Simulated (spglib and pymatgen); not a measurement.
```cif
data_B24Ni80Zr12
_chemical_formula_sum 'Zr12 Ni80 B24'
_space_group_name_H-M_alt 'Fm-3m'
_space_group_IT_number 225
_space_group_name_Hall '-F 4 2 3'
_cell_length_a 10.68876
_cell_length_b 10.68876
_cell_length_c 10.68876
_cell_angle_alpha 90.000
_cell_angle_beta 90.000
_cell_angle_gamma 90.000
loop_
_atom_site_label
_atom_site_type_symbol
_atom_site_symmetry_multiplicity
_atom_site_Wyckoff_symbol
_atom_site_fract_x
_atom_site_fract_y
_atom_site_fract_z
_atom_site_occupancy
Zr1 Zr 4 a 0.00000 0.00000 0.00000 1
Zr2 Zr 8 c 0.25000 0.25000 0.25000 1
Ni1 Ni 32 f 0.38637 0.38637 0.38637 1
Ni2 Ni 48 h 0.00000 0.17231 0.17231 1
B1 B 24 e 0.00000 0.00000 0.26800 1
```

Question: Decompose the zone-centre vibrations into irreducible representations and say which are IR or Raman active.

Answer: Point group m-3m, 29 atoms in the primitive cell, 87 modes. Γ = 3A1g + A2g + 4Eg + 4T1g + 6T2g + 2A2u + 2Eu + 9T1u + 4T2u. Acoustic: T1u. IR active: 8T1u. Raman active: 3A1g + 4Eg + 6T2g. Silent: A2g + 4T1g + 2A2u + 2Eu + 4T2u. (Labels as in phonopy's character tables, standard setting.)

Question: Can this crystal be polar, piezoelectric or chiral, and how many independent tensor components has it?

Answer: 
```
Item                                                                                    Value
------------------------  -------------------------------------------------------------------
Point group                                                                              m-3m
Centre of inversion                                                                       yes
Chiral (Sohncke) group                                                                     no
Spontaneous polarisation                                                            forbidden
Dielectric tensor                                       1 independent; non-zero ε11, ε22, ε33
Piezoelectric tensor                                                                 all zero
Elastic tensor            3 independent; non-zero C11, C12, C13, C22, C23, C33, C44, C55, C66
```

(Cartesian frame: a along x, b in the xy plane; Voigt indices.)

The structure is the DFT-relaxed one (GGA, GGA+U or r2SCAN) of Materials Project entry mp-1193952. (spglib and pymatgen; tolerance 0.01 Å.)
